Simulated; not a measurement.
# Gaps and decay in BP/AlN stacks

Wanted: band edges and complex bands along the stacking of BP/AlN. The crystals are BP zinc blende(111) and AlN zinc blende(111), on a common net of side 3.217 Å (+0.0 % and +3.4 % against typed lattice constants near PBE's). Layer spacings come from each crystal relaxed along the normal on that net, and the joins take the mean spacing. The stacks are then relaxed. The first steps treat the bulk crystals alone. r2SCAN has lattice constants of its own, so the true strain differs.

Calculated with an electronic-structure code; r2SCAN DFT, plane waves, PAW files, in the first sound run; inputs show where later runs differ.

Report form: the programs' logs are mostly left out.

## Step 1: Set-up

The structure is cubic, space group F-43m (No. 216). Conventional cell: a = 4.550 Å, b = 4.550 Å, c = 4.550 Å, α = 90.00°, β = 90.00°, γ = 90.00°. Nearest to B lie 4 P at 1.97 Å. P has 4 B at 1.97 Å nearest. Farther neighbours are not listed.

## Step 2: Relaxing along the normal, strain -0.0001, crystal BP zinc blende(111)

The crystal is held to the common net and relaxed along the normal.

The input, input.yaml:

```yaml
crystal:
  lattice:
    - [3.217, 0.0, 0.0]
    - [-1.6085, 2.786003724, 0.0]
    - [0.0, 0.0, 7.8814070448]
  atoms:
    - { symbol: B, position: [0.0, 0.0, 0.0] }
    - { symbol: P, position: [0.0, 0.0, 0.25] }
    - { symbol: B, position: [0.3333333333, 0.6666666667, 0.3333333333] }
    - { symbol: P, position: [0.3333333333, 0.6666666667, 0.5833333333] }
    - { symbol: B, position: [0.6666666667, 0.3333333333, 0.6666666667] }
    - { symbol: P, position: [0.6666666667, 0.3333333333, 0.9166666667] }
kpoints:
  mp_grid: { grid: [8, 8, 4] }
scf:
  occupations: { method: fixed }
  max_iter: 120
hamiltonian:
  xc: r2scan
output: {}
relax:
  f_tol: 0.01
  max_steps: 40
  cell: { fix: [a, b, angles] }
```

Started as:

```
$ dft run input.yaml --threads 4 --pin off --max-ram 8192MiB --backend cpu --events-out ev --progress --plain --runs-dir out
```

The job ended after 7.4 s (4 threads of Arm Neoverse V2, shared host; peak memory 0.46 GiB; 28 s of CPU time).

Relaxation path:

```
step  energy less that of the first step (eV)  largest force component (eV/Å)  pressure (GPa)  volume (Å³)
   1                                   0.0000                          0.0001           -1.45        70.64
   2                                  -0.0011                          0.0383           -0.89        70.40
   3                                  -0.0012                          0.0196           -0.88        70.39
   4                                  -0.0013                          0.0024           -0.86        70.39
  5*                                  -0.0012                          0.0024           -0.86        70.39
```

Relaxation steps marked * repeat the geometry before them on a plane-wave basis chosen anew for their cell, so energy and pressure can jump there.

Forces are held to the 18 operations that the run works with; a distortion that breaks them can't arise in this run.

```
     cell as run  before  after  change
           a (Å)   3.217  3.217  +0.0 %
           b (Å)   3.217  3.217  +0.0 %
           c (Å)   7.881  7.853  -0.4 %
volume (Å³/atom)   11.77  11.73  -0.4 %
```

Final coordinates:

```xyz
6
Lattice="3.2170 0.0000 0.0000 -1.6085 2.7860 0.0000 0.0000 0.0000 7.8533" Properties=species:S:1:pos:R:3 pbc="T T T"
B     0.0000    0.0000   -0.0008
P     0.0000    0.0000    1.9641
B     0.0000    1.8573    2.6170
P     0.0000    1.8573    4.5819
B     1.6085    0.9287    5.2348
P     1.6085    0.9287    7.1996
```

This step gave:

```
free energy  : -2750.0575 eV
Fermi energy : 9.197 eV
pressure     : -0.8625 GPa
```

The relaxation ends with a largest force component of 0.0024 eV/Å.

## Step 3: The bulk crystal and its band edges, strain -0.0001, crystal BP zinc blende(111)

The band edges of this cell are searched, off the mesh as well.

The input, input.yaml:

```yaml
crystal:
  lattice:
    - [3.217, 0.0, 0.0]
    - [-1.6085, 2.786003724, 0.0]
    - [0.0, 0.0, 7.8532915489]
  atoms:
    - { symbol: B, position: [0.0, 0.0, -9.85424e-05] }
    - { symbol: P, position: [0.0, 0.0, 0.2500985424] }
    - { symbol: B, position: [0.3333333333, 0.6666666667, 0.3332347909] }
    - { symbol: P, position: [0.3333333333, 0.6666666667, 0.5834318757] }
    - { symbol: B, position: [0.6666666667, 0.3333333333, 0.6665681243] }
    - { symbol: P, position: [0.6666666667, 0.3333333333, 0.9167652091] }
kpoints:
  mp_grid: { grid: [12, 12, 4] }
  band_path: { path: [VBM, CBM], npoints: 24 }
scf:
  occupations: { method: fixed }
  max_iter: 120
hamiltonian:
  xc: r2scan
output:
  eigenvalues: true
checkpoint:
  write: BP.run
  compress: false
  write_wavefunctions: false
```

Run time: 11 s. Hardware: 4 threads; peak memory 0.47 GiB.

This step gave:

```
free energy         : -2750.0606 eV
gap on the k-mesh   : 1.449 eV
gap on path         : 1.397 eV, by band count; negative where bands overlap
edge places on path : 0, 0.9439 1/A along the path
```

Electronic bands along the path, in eV, zero at the Fermi level (highest filled level under fixed occupations); v1 is the highest filled band, c1 the lowest empty one:

```
  point     v4     v3     v2     v1    c1    c2    c3    c4
    VBM  -1.60  -0.03  -0.03   0.00  3.55  3.55  3.61  4.13
halfway  -3.11  -2.07  -1.20  -0.79  2.83  4.14  4.18  4.71
    CBM  -4.16  -3.14  -2.17  -2.14  1.40  2.44  3.02  4.17
```

The searched edges give 1.40 eV, under the 1.45 eV of the mesh, which misses an edge.

## Step 4: Relaxing along the normal, strain 0.034, crystal AlN zinc blende(111)

System of this step: AlN. The structure is trigonal, space group R3m (No. 160). Conventional cell: a = 3.217 Å, b = 3.217 Å, c = 7.440 Å, α = 90.00°, β = 90.00°, γ = 120.00°. Al has 4 N at 1.86 to 1.96 Å nearest. Nearest to N lie 4 Al at 1.86 to 1.96 Å. Farther neighbours and most contacts between anions are not listed.

The input, input.yaml:

```yaml
crystal:
  lattice:
    - [3.217, 0.0, 0.0]
    - [-1.6085, 2.786003724, 0.0]
    - [0.0, 0.0, 7.4397340888]
  atoms:
    - { symbol: Al, position: [0.0, 0.0, 0.0] }
    - { symbol: "N", position: [0.0, 0.0, 0.25] }
    - { symbol: Al, position: [0.3333333333, 0.6666666667, 0.3333333333] }
    - { symbol: "N", position: [0.3333333333, 0.6666666667, 0.5833333333] }
    - { symbol: Al, position: [0.6666666667, 0.3333333333, 0.6666666667] }
    - { symbol: "N", position: [0.6666666667, 0.3333333333, 0.9166666667] }
kpoints:
  mp_grid: { grid: [8, 8, 4] }
scf:
  occupations: { method: fixed }
  max_iter: 120
hamiltonian:
  xc: r2scan
output: {}
relax:
  f_tol: 0.01
  max_steps: 40
  cell: { fix: [a, b, angles] }
```

Elapsed: 7.5 s, on 4 threads; peak memory 0.45 GiB; 28 s of CPU time.

The steps of the relaxation:

```
step  energy less that of the first step (eV)  largest force component (eV/Å)  pressure (GPa)  volume (Å³)
   1                                   0.0000                          0.5119          -10.97        66.68
   2                                  -0.0135                          0.3493          -11.37        66.75
   3                                  -0.0261                          0.0059          -12.27        66.95
   4                                  -0.0261                          0.0001          -12.24        66.93
  5*                                  -0.0262                          0.0001          -12.24        66.93
```

Relaxation steps marked * repeat the geometry before them on a plane-wave basis chosen anew for their cell, so energy and pressure can jump there.

The run keeps the 18 symmetry operations that it works with, so distortions that break them were not tested.

```
conventional cell, symmetrised  before  after  change
                         a (Å)   3.217  3.217  +0.0 %
                         b (Å)   3.217  3.217  +0.0 %
                         c (Å)   7.440  7.468  +0.4 %
              volume (Å³/atom)   11.11  11.16  +0.4 %
```

The atoms that moved most (Å, as changes of fractional coordinates times the final cell):

```
atom     dx     dy      dz  length
  N6  0.000  0.000   0.015   0.015
 Al1  0.000  0.000  -0.015   0.015
  N4  0.000  0.000   0.015   0.015
 Al5  0.000  0.000  -0.015   0.015
 Al3  0.000  0.000  -0.015   0.015
  N2  0.000  0.000   0.015   0.015
```

Final coordinates:

```cif
data_structure
_symmetry_space_group_name_H-M 'P 1'
_symmetry_Int_Tables_number 1
_cell_length_a 3.2170
_cell_length_b 3.2170
_cell_length_c 7.4680
_cell_angle_alpha 90.000
_cell_angle_beta 90.000
_cell_angle_gamma 120.000
_cell_volume 66.93
loop_
_atom_site_label
_atom_site_type_symbol
_atom_site_fract_x
_atom_site_fract_y
_atom_site_fract_z
_atom_site_occupancy
Al1 Al 0.00000 0.00000 0.99796 1
N2 N 0.00000 0.00000 0.25204 1
Al3 Al 0.33333 0.66667 0.33129 1
N4 N 0.33333 0.66667 0.58538 1
Al5 Al 0.66667 0.33333 0.66462 1
N6 N 0.66667 0.33333 0.91871 1
```

Numbers from this step:

| Quantity | Value |
| --- | --- |
| free energy | -2784.9940 eV |
| Fermi energy | 6.274 eV |
| pressure | -12.24 GPa |

The relaxation ends with a largest force component of 1.1e-4 eV/Å.

## Step 5: Band edges, strain 0.034, crystal AlN zinc blende(111)

The band edges of the next crystal.

The input, input.yaml:

```yaml
crystal:
  lattice:
    - [3.217, 0.0, 0.0]
    - [-1.6085, 2.786003724, 0.0]
    - [0.0, 0.0, 7.4679669321]
  atoms:
    - { symbol: Al, position: [0.0, 0.0, -0.0020422555] }
    - { symbol: "N", position: [0.0, 0.0, 0.2520422555] }
    - { symbol: Al, position: [0.3333333333, 0.6666666667, 0.3312910779] }
    - { symbol: "N", position: [0.3333333333, 0.6666666667, 0.5853755888] }
    - { symbol: Al, position: [0.6666666667, 0.3333333333, 0.6646244112] }
    - { symbol: "N", position: [0.6666666667, 0.3333333333, 0.9187089221] }
kpoints:
  mp_grid: { grid: [12, 12, 4] }
  band_path: { path: [VBM, CBM], npoints: 24 }
scf:
  occupations: { method: fixed }
  max_iter: 120
hamiltonian:
  xc: r2scan
output:
  eigenvalues: true
checkpoint:
  write: AlN.run
  compress: false
  write_wavefunctions: false
```

It took 8.3 s on 4 threads; peak memory 0.46 GiB; 32 s of CPU time.

This step gave:

```
free energy         : -2784.9941 eV
gap on the k-mesh   : 3.586 eV
gap on path         : 3.586 eV, by band count; negative where bands overlap
edge places on path : 0, 1.128 1/A along the path
```

The electronic bands at the labelled points (eV, zero at the Fermi level (highest filled level under fixed occupations); v1 is the highest filled band, c1 the lowest empty one):

```
  point     v4     v3     v2     v1    c1    c2    c3
    VBM  -0.83  -0.37  -0.37   0.00  3.90  6.57  6.57
halfway  -1.70  -0.89  -0.79  -0.42  5.63  6.27  7.90
    CBM  -1.66  -1.66  -1.17  -1.17  3.59  7.29  7.29
```

The searched edges give 3.59 eV, as on the mesh.

## Step 6: Relaxing the interfaces, stack BP 2 / AlN 8, atomic layers of each crystal 2×8

System of this step: BP (2) / AlN (8). The cell holds 10 atoms: 1 P, 1 B, 4 N and 4 Al. Cell: a = 3.217 Å, b = 3.217 Å, c = 12.711 Å, α = 82.7°, β = 97.3°, γ = 120.0°. Regions: 0: BP, 2 atoms (1 P and 1 B); 1: AlN, 8 atoms (4 N and 4 Al). The structure's axis is c.

The stack is relaxed at a fixed cell, since the spacings at the joins were only estimated. The total length stays as laid.

The input, input.yaml:

```yaml
crystal:
  lattice:
    - [3.217, 0.0, 0.0]
    - [-1.6085, 2.786003724, 0.0]
    - [-1.6085, 0.928667908, 12.5750530924]
  atoms:
    - { symbol: P, position: [0.0, 0.0, 0.0] }
    - { symbol: B, position: [0.3506399057, 0.6493600943, 0.051919717] }
    - { symbol: "N", position: [0.4018307482, 0.5981692518, 0.2054922447] }
    - { symbol: Al, position: [0.7508519566, 0.2491480434, 0.2525558698] }
    - { symbol: "N", position: [0.8011498152, 0.1988501848, 0.4034494455] }
    - { symbol: Al, position: [0.1501710236, -0.1501710236, 0.4505130707] }
    - { symbol: "N", position: [0.2004688821, -0.2004688821, 0.6014066464] }
    - { symbol: Al, position: [0.5494900905, 0.4505099095, 0.6484702715] }
    - { symbol: "N", position: [0.5997879491, 0.4002120509, 0.7993638472] }
    - { symbol: Al, position: [0.9488091575, 0.0511908425, 0.8464274724] }
kpoints:
  mp_grid: { grid: [12, 12, 2] }
scf:
  occupations: { method: fixed }
  max_iter: 120
hamiltonian:
  xc: r2scan
output:
  eigenvalues: false
  forces: true
relax:
  f_tol: 0.02
  max_steps: 40
```

Run time: 55 s. Hardware: 4 threads; peak memory 0.75 GiB; 3.6 min of CPU time.

The steps of the relaxation:

```
step  energy less that of the first step (eV)  largest force component (eV/Å)
   1                                   0.0000                          9.4654
   2                                  -1.8343                          2.2943
   3                                  -2.1276                          0.4937
   4                                  -2.1395                          0.1612
   5                                  -2.1409                          0.0620
   6                                  -2.1411                          0.0149
   7                                  -2.1411                          0.0150
```

The atoms that moved most (Å):

```
atom     dx     dy      dz  length
  B2  0.000  0.000   0.348   0.348
  P1  0.000  0.000   0.277   0.277
Al10  0.000  0.000  -0.143   0.143
  N9  0.000  0.000  -0.119   0.119
 Al8  0.000  0.000  -0.108   0.108
  N7  0.000  0.000  -0.086   0.086
 Al6  0.000  0.000  -0.075   0.075
  N5  0.000  0.000  -0.054   0.054
```

Final coordinates:

```xyz
10
Lattice="3.2170 0.0000 0.0000 -1.6085 2.7860 0.0000 -1.6085 0.9287 12.5751" Properties=species:S:1:pos:R:3 pbc="T T T"
P     0.0000    0.0000    0.2774
B     0.0000    1.8573    1.0009
N     0.0000    1.8573    2.5874
Al    1.6085    0.9287    3.1320
N     1.6085    0.9287    5.0192
Al    0.0000    0.0000    5.5901
N     0.0000    0.0000    7.4765
Al    0.0000    1.8573    8.0466
N     0.0000    1.8573    9.9332
Al    1.6085    0.9287   10.5013
```

Numbers from this step:

```
free energy  : -4629.3759 eV
Fermi energy : 8.693 eV
```

The largest force component on a free atom ends at 0.015 eV/Å.

## Step 7: Band edges of the superlattice, atomic layers of each crystal 2×8

The band edges of this cell are searched, off the mesh as well. The next step's energy window follows from its gap.

The input, input.yaml:

```yaml
crystal:
  lattice:
    - [3.217, 0.0, 0.0]
    - [-1.6085, 2.786003724, 0.0]
    - [-1.6085, 0.928667908, 12.5750530924]
  atoms:
    - { symbol: P, position: [0.0073530913, -0.0073530913, 0.0220593092] }
    - { symbol: B, position: [0.3598650631, 0.6401349369, 0.0795952622] }
    - { symbol: "N", position: [0.4019184417, 0.5980815583, 0.205755652] }
    - { symbol: Al, position: [0.7496889687, 0.2503110313, 0.2490676861] }
    - { symbol: "N", position: [0.7997128151, 0.2002871849, 0.3991390573] }
    - { symbol: Al, position: [0.1481784117, -0.1481784117, 0.4445357616] }
    - { symbol: "N", position: [0.1981834319, -0.1981834319, 0.5945503793] }
    - { symbol: Al, position: [0.5466297874, 0.4533702126, 0.6398890887] }
    - { symbol: "N", position: [0.5966386649, 0.4033613351, 0.7899149079] }
    - { symbol: Al, position: [0.9450308526, 0.0549691474, 0.835091481] }
kpoints:
  mp_grid: { grid: [12, 12, 2] }
  band_path: { path: [VBM, CBM], npoints: 24 }
scf:
  occupations: { method: fixed }
  max_iter: 120
hamiltonian:
  xc: r2scan
output:
  eigenvalues: true
  write_potential: true
  write_density: true
  volumetric_format: npy
  elf: true
```

Wall time 44 s (4 threads); peak memory 0.74 GiB; 2.9 min of CPU time.

This step gave:

```yaml
gap_on_the_k_mesh: 1.314 eV
gap_on_path: 1.314 eV, by band count; negative where bands overlap
edge_places_on_path: 0, 1.140 1/A along the path
```

Electronic bands along the path, in eV, zero at the Fermi level (highest filled level under fixed occupations); v1 is the highest filled band, c1 the lowest empty one:

```
  point     v4     v3     v2     v1    c1    c2    c3    c4
    VBM  -2.86  -1.88   0.00   0.00  1.82  3.36  3.61  4.39
halfway  -3.06  -3.02  -2.04  -1.16  2.96  3.51  3.90  4.73
    CBM  -3.39  -3.34  -2.44  -1.87  1.31  2.50  3.11  3.67
```

Valence density in the ca plane at fractional y = 0.055, with atoms of P and Al within 0.2 Å of it. It is the smooth field of the valence electrons, not physical close to the nuclei.

Values in e/Å³, 5 rows by 16 columns, each cell a mean:
```
0.5 0.4 0.1 0.1 0.1 0.4 1.5 0.6 0.1 0.1 0.1 0.1 0.1 0.1 0.3 0.6
0.3 0.2 0.1 0.2 0.1 0.7 2.1 0.7 0.1 0.1 0.1 0.1 0.2 0.2 0.1 0.2
0.2 0.2 0.1 0.2 0.1 0.3 0.7 0.3 0.2 0.6 0.4 0.1 0.3 0.3 0.1 0.1
0.5 0.4 0.1 0.1 0.1 0.1 0.2 0.1 0.4 1.0 0.5 0.1 0.3 0.3 0.2 0.3
0.3 0.5 0.1 0.1 0.1 0.1 0.4 0.3 0.2 0.3 0.2 0.1 0.2 0.1 0.3 0.7
```
Columns run along c (12.7 Å), rows up along a (3.2 Å). Atoms in or near the plane, at fractional coordinates: P at (0.02, 0.01), Al at (0.84, 0.95).

Electrostatic potential energy in the ca plane at fractional y = 0.055, with atoms of P and Al within 0.2 Å of it. With pseudopotentials it is smooth inside the atoms' cores, unlike the true potential.

Values in eV, 5 rows by 16 columns, each cell a mean:
```
-25   1  10   2  -3   6 -10   6  11  11   9   8  -5  -1  -2  -5
  7   9   8  -6  -8   2 -24   5  11  11   9   9   3  -2   6   9
  9   9   9  -2  -4   7   1  -1   8   7   6   9  10   9  10  11
-14   2  10   8   7   8  -5  -9   5   2   6   9   8   2   6   5
-36 -11  10  10   8   8  -1  -3   8   9   9   8  -2  -4  -3 -12
```
Columns run along c (12.7 Å; values clipped at the 3rd and 97th percentile), rows up along a (3.2 Å). Atoms in or near the plane, at fractional coordinates: P at (0.02, 0.01), Al at (0.84, 0.95).

ELF in the ca plane at fractional y = 0.055, with atoms of P and Al within 0.2 Å of it. It is the smooth field of the valence electrons, not physical close to the nuclei.

Values, 5 rows by 16 columns, each cell a mean:
```
0.42 0.59 0.09 0.18 0.12 0.65 0.82 0.70 0.08 0.08 0.07 0.07 0.09 0.04 0.65 0.84
0.54 0.37 0.20 0.47 0.11 0.75 0.75 0.70 0.10 0.27 0.27 0.11 0.43 0.43 0.28 0.44
0.42 0.36 0.15 0.31 0.12 0.58 0.82 0.48 0.39 0.75 0.65 0.18 0.59 0.62 0.13 0.14
0.59 0.60 0.08 0.10 0.10 0.18 0.25 0.07 0.63 0.83 0.68 0.17 0.57 0.54 0.33 0.65
0.07 0.56 0.10 0.10 0.10 0.27 0.62 0.40 0.30 0.55 0.37 0.10 0.23 0.07 0.66 0.85
```
Columns run along c (12.7 Å), rows up along a (3.2 Å). Atoms in or near the plane, at fractional coordinates: P at (0.02, 0.01), Al at (0.84, 0.95).

The searched edges give 1.31 eV, as on the mesh.

(Part 1 of 3 ends here.)

[Logs are printed without paths, hosts, clocks, repeated set-up lines and the standing remarks that a program may print on its own settings, such as how far it seeks lower states.]

[Hosts, paths, dates, database ids (printed as entryN), source tags and the programs' standing remarks are cut or masked in the printed files.]
